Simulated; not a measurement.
## Mo(100) / 1 layer Ta(100) / Mo(100): resistance against film thickness

Aim: what a thin film of another metal adds to the resistance, first Mo(100) / 1 layer Ta(100) / Mo(100).

Program: an electronic-structure code. Level of theory: plane-wave DFT, LDA, PAW files; ballistic transport by layer matching (Landauer), zero bias. Results are calculated unless marked as measured.

## (1) Set-up

The cell holds 11 atoms: 10 Mo and 1 Ta. Cell: a = 3.147 Å, b = 3.147 Å, c = 17.694 Å, α = 84.9°, β = 84.9°, γ = 90.0°. It derives from Mo and Ta. Regions: lead, 10 atoms (10 Mo); films, 1 atom (1 Ta). The structure is stacked along c, and the current runs across the ab planes.

## (2) With 1 layer

The film is laid into the lead at the lead's in-plane lattice, and the cell closes on the lead's own image. The mesh across the current, 24×24, is finer than the density's, because channels open and close sharply across the zone. Energies from -1 to 1 eV in steps of 0.036 eV cover the slope of the Fermi function at 300 K, so the program can form a conductance.

input.yaml reads:

```yaml
crystal:
  lattice:
    - [3.147, 0.0, 0.0]
    - [0.0, 3.147, 0.0]
    - [1.5735, 1.5735, 17.5535643283]
  atoms:
    - { symbol: Mo, position: [0.9775900215, 0.9775900215, 0.0448199571] }
    - { symbol: Mo, position: [0.4327700644, 0.4327700644, 0.1344598713] }
    - { symbol: Mo, position: [0.8879501073, 0.8879501073, 0.2240997855] }
    - { symbol: Mo, position: [0.3431301502, 0.3431301502, 0.3137396996] }
    - { symbol: Mo, position: [0.7983101931, 0.7983101931, 0.4033796138] }
    - { symbol: Ta, position: [0.25, 0.25, 0.5] }
    - { symbol: Mo, position: [0.7016898069, 0.7016898069, 0.5966203862] }
    - { symbol: Mo, position: [0.1568698498, 0.1568698498, 0.6862603004] }
    - { symbol: Mo, position: [0.6120498927, 0.6120498927, 0.7759002145] }
    - { symbol: Mo, position: [0.0672299356, 0.0672299356, 0.8655401287] }
    - { symbol: Mo, position: [0.5224099785, 0.5224099785, 0.9551800429] }
kpoints:
  mp_grid: { grid: [12, 12, 3] }
hamiltonian:
  xc: lda
scf:
  occupations: { method: fermi_dirac, width: 0.1 }
output:
  transmission: { leads: [[0, 1]], kmesh: [24, 24], e_range: [-1.0, 1.0], de: 0.036 }
  write_potential: true
  write_density: true
  volumetric_format: npy
  elf: true
```

Started as:

```sh
> dft run input.yaml --threads 4 --pin off --max-ram 8192MiB --backend cpu --events-out ev --progress --plain --runs-dir out
```

Numbers of over 12 decimals in the logs are rounded to 6 here.

Log:

```text
Warning: crystal.symmetry: narrowed to the stabiliser of the k-point mesh — unitary ops 16 → 4; excluded 12 operations that carry a point of the 12×12×3 mesh (shift [0, 0, 0]) off the mesh (the run samples exactly the mesh kpoints.mp_grid names, as under crystal.symmetry.detect: false, and its converged state has the mesh's symmetry, not the crystal's; ε∞, the Born charges and the force constants of a linear response (`dielectric:` by the response, `phonons.method: dfpt`) are averaged over those of the crystal's operations that the state keeps within a tolerance, where `mesh_tensors`, `unaveraged_element` or `gamma_mean_max_change_ev_ang2` stands beside them; [rest of the remark cut]
Engine: dft, x86_64-unknown-linux-gnu
Pseudopotentials: kind: paw
Pseudopotential: Mo, paw, valence charge 14, recommended cutoff 420 eV (normal), Mo.paw
Pseudopotential: Ta, paw, valence charge 13, recommended cutoff 420 eV (normal), Ta.paw
Functional definition: SPW92
  exchange = slater_x
  correlation = pw_c
Crystal: 11 atoms, lattice volume = 173.844 Å³
Basis set: ecut = 420 eV, 3439 PW (Γ)
Bands: 92, of which v1, the nominal top of the filled ones, is band 77 counted from 1 (76 counted from 0)
Symmetry: 4 space group operations
k-points: 121 of 432
Non-local potential: Mo, projectors of the file, l = 0: 3, l = 1: 2, l = 2: 2, l = 3: 1
Non-local potential: Ta, projectors of the file, l = 0: 3, l = 1: 2, l = 2: 2, l = 3: 1
PAW form: soft (Blöchl's): semilocal exchange-correlation on the pseudo side does not see the compensation charge
PAW frozen core: Mo, regenerated for the run's functional, and the local potential with it (the file was generated under x = pbe(κ = 0.804, μ = 0.219515), c = pbe(β = 0.066725))
PAW frozen core: Ta, regenerated for the run's functional, and the local potential with it (the file was generated under x = pbe(κ = 0.804, μ = 0.219515), c = pbe(β = 0.066725))
PAW one-centre angular grid: Mo, 590 points (default); XC on 64 Gauss nodes
PAW one-centre angular grid: Ta, 590 points (default); XC on 64 Gauss nodes
Initial density: superposition of atomic densities (neutral atoms: chi_scale 0, normalization atom), corrected by the library's trained network
Initial wavefunctions: pseudopotential atomic-orbital guess
Functional: x = slater, c = lda
SCF iter   1: F=—  HF=-58111.704637 eV  |F-HF|=—  |Δ(HF+E_count)|=         —  Δρ=1.10e-2  dr2=5.27e0  ethr=1.77e-3  ⟨swp⟩=4.2  Hψ=41037  notcnv=0
preconditioner: auto → Kerker (q_TF=auto, 2.671 Å⁻¹)  [metal: Δε(μ)=0.004 eV  Ē_g=4.256 eV  σ=0.100 eV  W_gap=0.01  n_scr=54 (ndim 8)  ℏωp=22.7 eV  f_vac=0.000  D(μ)=5.61/eV (n_scr^D=44)]
SCF iter   2: F=—  HF=-58111.645059 eV  |F-HF|=—  |Δ(HF+E_count)|=   5.96e-2  Δρ=6.22e-3  dr2=2.21e0  ethr=1.77e-3  ⟨swp⟩=1.0  Hψ=12827  notcnv=0
SCF iter   3: F=—  HF=-58111.604216 eV  |F-HF|=—  |Δ(HF+E_count)|=   4.08e-2  Δρ=9.42e-4  dr2=2.84e-2  ethr=1.45e-3  ⟨swp⟩=1.0  Hψ=11132  notcnv=0
SCF iter   4: F=—  HF=-58111.602788 eV  |F-HF|=—  |Δ(HF+E_count)|=   1.43e-3  Δρ=2.18e-4  dr2=1.47e-3  ethr=1.86e-5  ⟨swp⟩=1.0  Hψ=11148  notcnv=0
SCF iter   5: F=—  HF=-58111.602734 eV  |F-HF|=—  |Δ(HF+E_count)|=   5.38e-5  Δρ=6.73e-5  dr2=4.39e-5  ethr=9.60e-7  ⟨swp⟩=1.2  Hψ=11181  notcnv=0
SCF iter   6: F=—  HF=-58111.602860 eV  |F-HF|=—  |Δ(HF+E_count)|=   1.26e-4  Δρ=1.58e-5  dr2=6.90e-7  ethr=2.87e-8  ⟨swp⟩=2.0  Hψ=14506  notcnv=0
SCF iter   7: F=-58111.602860 eV  HF=-58111.602860 eV  |F-HF|=5.90e-8  |Δ(HF+E_count)|=   1.43e-7  Δρ=2.98e-6  dr2=6.44e-8  ethr=6.54e-11  ⟨swp⟩=5.9  Hψ=28847  notcnv=0
SCF 1 converged in 7 iterations: F = -58111.602860 eV  dr2 = 6.44e-8
  greatest PAW one-centre occupation: 1.000 electrons in one spin orbital (limit 2), on the Ta atom at site 5 (counted from 0), in its partial waves of l = 0
transmission: 613 of 6123 steps passed
transmission: 1225 of 6123 steps passed
[...]
transmission: 6123 of 6123 steps passed
SCF converged after 7 iterations
Free energy (F): -58111.602860 eV
Harris-Foulkes:  -58111.602860 eV  (|F-HF|=5.90e-8)
Internal energy: -58111.405956 eV  (E = F + TS)
E sigma→0 (E₀):  -58111.504408 eV
Entropy (-TS):   -0.196904 eV (-17.900 meV/atom)
Fermi energy:    20.612251 eV
--- Per-component energies (eV) ---
  E_band       = -684.869954
  E_kinetic    = 4778.548243
  E_local      = -8642.104629  (includes V_loc(G=0)·N_el)
  E_nonlocal   = 1496.862975
  E_hartree    = 2882.388831
  E_xc         = -2041.600013
  E_vxc        = -2491.369901  (∫ρ·V_xc dr)
  E_paw        = -39042.330789  (= ΣΔE_a)
  E_vpaw       = -1591.588057  (= ΣTr[D̂ρ^β])
  E_aug_tail   = 0.000431  (compensation charges beyond the density's cutoff)
  E_ewald      = -17548.158071
  E_core_change = 4.987065  (= ΣΔE_core)
  E_smearing   = -0.196904  (= −TS)
  E_closure    = 0.000000  (closes the sum)
  Σ components = -58111.602860   (vs F -58111.602860, Δ=0.00e0)
--- Band table (eV; the first three rows and the last of 121) ---
  k-point 0: bands = [... 73 lower, 19.7843, 19.7844, 19.9484, 20.4484, 20.4485, 20.5920, 20.6980, 20.6981, ... 11 higher]
  k-point 1: bands = [... 73 lower, 19.8697, 20.0109, 20.2122, 20.2149, 20.2150, 20.4634, 20.8653, 21.0319, ... 11 higher]
  k-point 2: bands = [... 73 lower, 19.9803, 20.2102, 20.2452, 20.2549, 20.3039, 20.5973, 20.7882, 21.1129, ... 11 higher]
  k-point 120: bands = [... 73 lower, 21.2972, 21.6106, 22.1485, 22.3163, 22.3389, 22.3422, 22.5034, 22.5185, ... 11 higher]
--- Transmission ---
  basis      : 89 plane waves across, 39 finite elements along
  points     : 157, standing for a mesh of 24 x 24
  filling    : by the input's occupations and mesh, since the crystals that have channels conduct as metals do. If one of these is a semiconductor, that mesh has misplaced its level
  energies   : 56 from -1.000000 to 0.980000 eV about the Fermi level, 0.036000 eV apart; the leads are filled to 0.000000 eV, and channels, transmission and decay are at 0.008000 eV
  crystal 0  : Mo1, at the sites [0, 1], period 1.5735 Å, over 15.74 Å; its Hamiltonian steps by up to 11.5 meV
    offset         : up to 0.0000 Å between an atom of the period and one for which it stands
    filled         : 19.2 meV under the level at which it is neutral
    channels       : 1.649306e0 a spin
    conductance    : 1.2930e15 S/m² at 300 K; may be off by some 0.0 % by where its bands' edges are placed, 6.5 % from the k-mesh, 0.9 % from the distance to neutral
    slowest decay  : 0.0691 /Å at (0.2917, 0.1667)
  junction   : crystal 0 to crystal 0, 0.70 to 16.68 Å
    transmission   : 1.167699e0 a spin
    conductance    : 9.1407e14 S/m² at 300 K (8.8442e14 on every other point, 9.1204e14 on every other energy)
    error estimate : 0.2 % from the energy spacing and 0.0 % from band edges of the leads and from resonances (wavevectors taken as independent; lower de), 6.1 % from the k-mesh, 1.8 % from the steps of its leads' Hamiltonians or their offsets (lay more layers), 0.2 % from the distance to neutral
    resistance     : 3.2063e-4 Ω µm² beyond half of each lead's own
```

It took 3.2 min on 4 threads of AMD EPYC 9R45, shared host; peak memory 1.6 GiB.

The column dr2 measures how far the density is from self-consistency, as an energy; F and HF (Harris–Foulkes) agree once it is small.

This step gave:

```yaml
free_energy: -58111.6029 eV
energy_at_zero_smearing: -58111.5044 eV
fermi_energy: 20.61 eV
cell_area: 9.904 Å²
step_of_the_lead_s_potential: 11.5 meV
ballistic_conductance_of_the_lead: 1.29e15 S/m²
estimated_errors_of_the_lead_s_conductance: 0, 6.5, 0.9 % (band edges, k-mesh, distance from neutral)
lead_conductance_per_cell: 1.653 G₀
conductance_of_the_junction: 9.14e14 S/m²
junction_conductance_per_cell: 1.168 G₀
estimated_errors_of_the_junction_s_conductance: 0.2, 0, 6.1, 1.8, 0.2 % (energy step, band edges, k-mesh, leads' steps, distance from neutral)
area_resistance_that_the_stack_adds_contact_term_taken_off_spin_by_spin: 0.3206 fΩ m²
```

Per spin. Table of transmission, zone mean by energy, zero at the Fermi level:

| energy (eV) | transmission, zone mean |
| --- | --- |
| -1.000 | 1.47 |
| -0.928 | 1.45 |
| -0.856 | 1.41 |
| -0.784 | 1.35 |
| -0.712 | 1.33 |
| -0.676 | 1.30 |
| -0.604 | 1.29 |
| -0.532 | 1.28 |
| -0.460 | 1.22 |
| -0.388 | 1.22 |
| -0.316 | 1.19 |
| -0.244 | 1.18 |
| -0.172 | 1.14 |
| -0.100 | 1.17 |
| -0.028 | 1.17 |
| 0.008 | 1.17 |
| 0.080 | 1.17 |
| 0.152 | 1.17 |
| 0.224 | 1.23 |
| 0.296 | 1.19 |
| 0.368 | 1.26 |
| 0.440 | 1.33 |
| 0.512 | 1.40 |
| 0.584 | 1.47 |
| 0.656 | 1.49 |
| 0.692 | 1.50 |
| 0.764 | 1.52 |
| 0.836 | 1.55 |
| 0.908 | 1.59 |
| 0.980 | 1.63 |

Per spin. Open channels, zone mean, lead against energy, zero at the Fermi level:

energy (eV), open channels, zone mean, lead and a bar from the least value:
```
   -1.000       1.80 ######
   -0.928       1.75 #####
   -0.856       1.75 ####
   -0.784       1.65 ##
   -0.712       1.64 ##
   -0.676       1.61 #
   -0.604       1.58 
   -0.532       1.64 ##
   -0.460       1.59 #
   -0.388       1.58 
   -0.316       1.59 #
   -0.244       1.57 
   -0.172       1.58 
   -0.100       1.62 #
   -0.028       1.64 ##
    0.008       1.65 ##
    0.080       1.69 ###
    0.152       1.70 ###
    0.224       1.97 ##########
    0.296       2.16 ###############
    0.368       2.16 ###############
    0.440       2.20 ################
    0.512       2.32 ###################
    0.584       2.52 ########################
    0.656       2.50 #######################
    0.692       2.51 #######################
    0.764       2.55 ########################
    0.836       2.66 ###########################
    0.908       2.71 ############################
    0.980       2.77 ##############################
```

Transmission over k1 and k2. At 0.0080 eV from the Fermi level.

Ten even steps from '_' (0.00) to '@' (3.89):
```
++++++::________++++##@@%%@@##++++________::++++
++++::::__________++##########++__________::::++
==::::______________**@@@@@@**______________::::
____________________--++++++--__________________
__________________::--++++++--::________________
________________::::--==--==--::::______________
______________::::--==------==--::::____________
++++________::::------------------::::________++
++++++____::::------==========------::::____++++
######**------==--==++==++==++==--==------**####
@@@@##@@++++==----====******====----==++++@@##@@
@@%%##@@++++------==++******++==------++++@@##%%
@@@@##@@++++==----====******====----==++++@@##@@
######**------==--==++==++==++==--==------**####
++++++____::::------==========------::::____++++
++++________::::------------------::::________++
______________::::--==------==--::::____________
________________::::--==--==--::::______________
__________________::--++++++--::________________
____________________--++++++--__________________
==::::______________**@@@@@@**______________::::
++++::::__________++##########++__________::::++
++++++::________++++##@@%%@@##++++________::++++
==++++==________++++##@@@@@@##++++________==++++
```
Columns: k1 (b1) from -0.5 to 0.458; rows upwards: k2 (b2) from -0.5 to 0.458.

Open channels over k1 and k2. At 0.0080 eV from the Fermi level.

Values, 12 rows by 16 columns, each cell a mean:
```
2.00 1.67 0.67 0.00 0.00 0.67 3.67 4.00 4.00 4.00 2.67 0.33 0.00 0.00 1.17 1.83
0.83 0.50 0.33 0.00 0.00 0.00 1.50 3.17 3.83 2.83 0.67 0.00 0.00 0.00 0.50 0.50
0.00 0.00 0.00 0.00 0.00 0.33 1.83 2.50 2.50 2.50 1.17 0.17 0.00 0.00 0.00 0.00
1.00 0.33 0.00 0.00 0.67 1.33 2.00 2.00 2.00 2.00 1.83 1.17 0.33 0.00 0.00 0.67
4.00 3.67 1.83 1.83 2.00 2.00 3.33 3.33 3.67 3.67 2.67 2.00 2.00 1.67 2.50 3.83
4.00 4.00 4.00 3.00 2.00 2.00 3.67 3.67 4.00 3.33 3.33 2.00 2.33 3.00 4.33 4.00
4.00 4.00 3.17 2.83 2.00 2.00 3.67 3.00 3.67 3.00 3.33 2.00 2.33 2.67 3.67 4.00
3.00 2.00 0.50 0.50 1.50 1.83 2.33 3.00 3.00 3.00 2.00 1.67 1.17 0.50 0.83 2.50
0.00 0.00 0.00 0.00 0.17 0.83 2.00 2.00 2.00 2.00 1.67 0.67 0.00 0.00 0.00 0.00
0.00 0.00 0.00 0.00 0.00 0.00 1.50 2.83 3.00 2.67 0.67 0.00 0.00 0.00 0.00 0.00
1.83 1.17 0.67 0.00 0.00 0.00 2.50 3.83 4.33 3.67 1.33 0.00 0.00 0.00 1.00 1.33
2.00 2.00 1.00 0.00 0.00 1.33 4.00 4.00 4.00 4.00 3.33 0.67 0.00 0.00 1.67 2.00
```
Columns: k1 (b1) from -0.5 to 0.458; rows upwards: k2 (b2) from -0.5 to 0.458.

Valence density in the ca plane at fractional y = 0.067, with atoms of Mo within 0.2 Å of it. It is the smooth field of the valence electrons, not physical close to the nuclei.

Values in e/Å³, 5 rows by 16 columns, each cell a mean:
```
3.5 1.7 0.4 2.9 0.8 0.3 0.9 0.3 0.3 0.3 0.5 0.7 0.3 1.8 1.7 0.3
0.6 0.5 0.3 1.0 0.5 0.4 0.7 0.3 0.3 0.3 0.3 0.3 0.3 0.3 0.3 0.3
0.3 0.3 0.3 0.3 0.4 0.6 0.3 0.6 0.8 0.3 0.5 0.5 0.3 0.3 0.3 0.3
0.8 0.5 0.3 0.3 0.5 0.7 0.3 1.3 2.1 0.3 2.3 2.9 0.3 2.1 1.4 0.3
3.9 1.7 0.3 1.4 0.5 0.4 0.4 0.7 1.1 0.3 2.3 3.4 0.3 4.1 3.4 0.3
```
Columns run along c (17.7 Å), rows up along a (3.1 Å). Atoms in or near the plane, at fractional coordinates: Mo at (0.87, 0.07).

Electrostatic potential energy in the ca plane at fractional y = 0.067, with atoms of Mo within 0.2 Å of it. With pseudopotentials it is smooth inside the atoms' cores, unlike the true potential.

Values in eV, 5 rows by 16 columns, each cell a mean:
```
-29  -7  17 -26   8  18   1  18  18  19  13   7  21  -9  -7  19
 10  14  18   2  14  17   6  18  20  17  20  21  21  19  19  21
 21  20  17  20  14  10  19  10   7  19  13  12  21  18  20  21
  5  15  18  18  13   6  21   0 -11  20 -14 -21  19 -12  -2  20
-34  -5  18  -6  14  16  16   9   0  20 -14 -28  18 -32 -25  18
```
Columns run along c (17.7 Å; values clipped at the 3rd and 97th percentile), rows up along a (3.1 Å). Atoms in or near the plane, at fractional coordinates: Mo at (0.87, 0.07).

ELF in the ca plane at fractional y = 0.067, with atoms of Mo within 0.2 Å of it. It is the smooth field of the valence electrons, not physical close to the nuclei.

Values, 5 rows by 16 columns, each cell a mean:
```
0.61 0.44 0.32 0.65 0.37 0.34 0.32 0.32 0.31 0.27 0.30 0.32 0.38 0.45 0.43 0.32
0.29 0.30 0.31 0.38 0.31 0.30 0.29 0.33 0.37 0.21 0.34 0.37 0.36 0.32 0.32 0.38
0.36 0.33 0.22 0.35 0.28 0.28 0.32 0.31 0.33 0.32 0.30 0.30 0.38 0.30 0.35 0.36
0.32 0.30 0.27 0.31 0.28 0.29 0.40 0.43 0.55 0.33 0.49 0.55 0.33 0.47 0.41 0.38
0.64 0.44 0.33 0.47 0.30 0.29 0.28 0.32 0.40 0.35 0.50 0.58 0.26 0.52 0.49 0.26
```
Columns run along c (17.7 Å), rows up along a (3.1 Å). Atoms in or near the plane, at fractional coordinates: Mo at (0.87, 0.07).

The lead's potential steps by 12 meV from period to period, small in itself. The program estimates the junction's conductance to 6.1 % from the k-mesh, 0.2 % from the leads' distance from neutral and 1.8 % from their steps.

By hand: 1/G − 1/G_lead = 1/0.9141 − 1/1.293 = 0.321 fΩ m² with G in 10¹⁵ S/m².

## (3) With 3 layers, k-mesh 12×12×2, film layers 3

The stack now holds 3 film layers; the k-mesh follows the cell, and the energies span -0.27 to 0.27 eV.

System of this step: Mo(100) / 3 layers Ta(100) / Mo(100). The cell holds 13 atoms: 10 Mo and 3 Ta. Its edges and angles: a = 3.147 Å, b = 3.147 Å, c = 21.307 Å, α = 85.8°, β = 85.8°, γ = 90.0°. It derives from Mo and Ta. Regions: lead, 10 atoms (10 Mo); films, 3 atoms (3 Ta). The structure is stacked along c, and the current runs across the ab planes.

input.yaml reads:

```yaml
crystal:
  lattice:
    - [3.147, 0.0, 0.0]
    - [0.0, 3.147, 0.0]
    - [1.5735, 1.5735, 21.1906929849]
  atoms:
    - { symbol: Mo, position: [0.9814364259, 0.9814364259, 0.0371271483] }
    - { symbol: Mo, position: [0.4443092776, 0.4443092776, 0.1113814448] }
    - { symbol: Mo, position: [0.9071821294, 0.9071821294, 0.1856357413] }
    - { symbol: Mo, position: [0.3700549811, 0.3700549811, 0.2598900378] }
    - { symbol: Mo, position: [0.8329278329, 0.8329278329, 0.3341443343] }
    - { symbol: Ta, position: [0.2929095058, 0.2929095058, 0.4141809883] }
    - { symbol: Ta, position: [0.75, 0.75, 0.5] }
    - { symbol: Ta, position: [0.2070904942, 0.2070904942, 0.5858190117] }
    - { symbol: Mo, position: [0.6670721671, 0.6670721671, 0.6658556657] }
    - { symbol: Mo, position: [0.1299450189, 0.1299450189, 0.7401099622] }
    - { symbol: Mo, position: [0.5928178706, 0.5928178706, 0.8143642587] }
    - { symbol: Mo, position: [0.0556907224, 0.0556907224, 0.8886185552] }
    - { symbol: Mo, position: [0.5185635741, 0.5185635741, 0.9628728517] }
kpoints:
  mp_grid: { grid: [12, 12, 2] }
hamiltonian:
  xc: lda
scf:
  occupations: { method: fermi_dirac, width: 0.1 }
output:
  transmission:
    leads: [[0, 1]]
    kmesh: [24, 24]
    e_range: [-0.27, 0.27]
    de: 0.036
  write_potential: true
  write_density: true
  volumetric_format: npy
```

Log:

```text
[...]
Crystal: 13 atoms, lattice volume = 209.864 Å³
Basis set: ecut = 420 eV, 4131 PW (Γ)
Bands: 108, of which v1, the nominal top of the filled ones, is band 90 counted from 1 (89 counted from 0)
Symmetry: 4 space group operations
k-points: 86 of 288
[...]
--- Transmission ---
  basis      : 89 plane waves across, 40 finite elements along
  points     : 157, standing for a mesh of 24 x 24
[...]
filled         : 24.3 meV under the level at which it is neutral
    channels       : 1.663194e0 a spin
[...]
slowest decay  : 0.0693 /Å at (-0.2917, 0.1667)
  junction   : crystal 0 to crystal 0, 0.70 to 20.32 Å
    transmission   : 7.967822e-1 a spin
[...]
resistance     : 8.2818e-4 Ω µm² beyond half of each lead's own
[key lines of the parts left out:]
SCF converged after 9 iterations
Free energy (F): -77476.782970 eV
Fermi energy:    20.200202 eV
```

Elapsed: 64 s, on 4 threads; peak memory 1.7 GiB.

Numbers from this step:

| Quantity | Value |
| --- | --- |
| free energy | -77476.7830 eV |
| energy at zero smearing | -77476.6539 eV |
| Fermi energy | 20.20 eV |
| step of the lead's potential | 8.5 meV |
| estimated errors of the lead's conductance | 0, 6.4, 1.1 % (band edges, k-mesh, distance from neutral) |
| lead conductance per cell | 1.649 G₀ |
| conductance of the junction | 6.24e14 S/m² |
| junction conductance per cell | 0.7972 G₀ |
| estimated errors of the junction's conductance | 0.2, 0.3, 8.6, 2.2, 0.3 % (energy step, band edges, k-mesh, leads' steps, distance from neutral) |
| area resistance that the stack adds (contact term taken off, spin by spin) | 0.8282 fΩ m² |

Per spin. Transmission, zone mean against energy, zero at the Fermi level:

| energy (eV) | transmission, zone mean |
| --- | --- |
| -0.270 | 0.802 |
| -0.234 | 0.785 |
| -0.198 | 0.777 |
| -0.162 | 0.776 |
| -0.126 | 0.790 |
| -0.090 | 0.791 |
| -0.054 | 0.793 |
| -0.018 | 0.795 |
| 0.018 | 0.797 |
| 0.054 | 0.806 |
| 0.090 | 0.799 |
| 0.126 | 0.800 |
| 0.162 | 0.792 |
| 0.198 | 0.798 |
| 0.234 | 0.800 |
| 0.270 | 0.789 |

The conductance of the junction is 6.2e14 S/m², 32 % under the 9.1e14 S/m² of the last finished run.

[end of part 1 of 2]

[Logs are printed without paths, hosts, clocks, repeated set-up lines and the standing remarks that a program may print on its own settings, such as how far it seeks lower states.]

[Hosts, paths, dates, database ids (printed as entryN), source tags and the programs' standing remarks are cut or masked in the printed files.]
